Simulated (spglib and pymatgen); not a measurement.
Consider the following.

```
CELL_PARAMETERS angstrom
      3.86136     2.22936     6.07029
     -3.86136     2.22936     6.07029
      0.00000    -4.45871     6.07029
ATOMIC_POSITIONS crystal
  K  0.27708 0.27708 0.27708
  K  0.77708 0.77708 0.77708
  Ge 0.99111 0.99111 0.99111
  Ge 0.49111 0.49111 0.49111
  Cl 0.19759 0.87603 0.68669
  Cl 0.68669 0.19759 0.87603
  Cl 0.87603 0.68669 0.19759
  Cl 0.18669 0.37603 0.69759
  Cl 0.37603 0.69759 0.18669
  Cl 0.69759 0.18669 0.37603
```

### Question
Find the space group, the conventional cell and the occupied Wyckoff positions.

### Answer
Trigonal, point group 3m, Pearson symbol hR10; the primitive cell holds 10 atoms. Sites, in one of the equivalent choices of origin:

Space group R3c, hexagonal axes (No. 161); a = b = 7.7227 Å, c = 18.2109 Å, α = β = 90.00°, γ = 120.00°

| atom | site | symmetry | x | y | z |
|---|---|---|---|---|---|
| K | 6a | 3. | 0.0000 | 0.0000 | 0.2771 |
| Ge | 6a | 3. | 0.0000 | 0.0000 | 0.4911 |
| Cl | 18b | 1 | 0.0999 | 0.3892 | 0.0868 |

Coordinates from mp-998613 of the Materials Project (computed, not measured). By spglib and pymatgen, symprec 0.01 Å.
